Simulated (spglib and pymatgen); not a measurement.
```yaml
crystal:
  lattice:
    - [-1.98812, 1.98812, 3.86814]
    - [1.98812, -1.98812, 3.86814]
    - [1.98812, 1.98812, -3.86814]
  atoms:
    - { symbol: Mg, position: [0.00000, 0.00000, 0.00000] }
    - { symbol: Pd, position: [0.50000, 0.50000, 0.00000] }
    - { symbol: Pd, position: [0.75000, 0.25000, 0.50000] }
    - { symbol: Pd, position: [0.25000, 0.75000, 0.50000] }
```

### Question
Compute the reciprocal basis b1, b2, b3 (a_i·b_j = 2π δ_ij).

### Answer
rows in 1/Å:
```
0.0000  1.5802  0.8122
1.5802  0.0000  0.8122
1.5802  1.5802  0.0000
```

Zone volume 4.056 Å⁻³.

### Question
How many irreducible k-points remain of a Γ-centred 8×8×8 mesh, with time reversal?

### Answer
59 of 512.

Coordinates from mp-1185927 of the Materials Project (computed, not measured). Analysis: spglib and pymatgen, 0.01 Å.
